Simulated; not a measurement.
Space group I4/mmm (No. 139); a = b = 3.111 Å, c = 7.753 Å, α = β = γ = 90.00°

| atom | site | symmetry | x | y | z |
|---|---|---|---|---|---|
| V | 2a | 4/mmm | 0.0000 | 0.0000 | 0.0000 |
| Si | 4e | 4mm | 0.0000 | 0.0000 | 0.3356 |

Generate every atomic position in the conventional cell.

6 atoms, in fractional coordinates:

| atom | x | y | z |
|---|---|---|---|
| V | 0.0000 | 0.0000 | 0.0000 |
| V | 0.5000 | 0.5000 | 0.5000 |
| Si | 0.0000 | 0.0000 | 0.3356 |
| Si | 0.0000 | 0.0000 | 0.6644 |
| Si | 0.5000 | 0.5000 | 0.1644 |
| Si | 0.5000 | 0.5000 | 0.8356 |

Relaxed structure: PBEsol, not spin-polarised, no dispersion term. The cell is a decorated prototype, which may or may not be a known phase. Analysis: spglib and pymatgen, 0.01 Å.
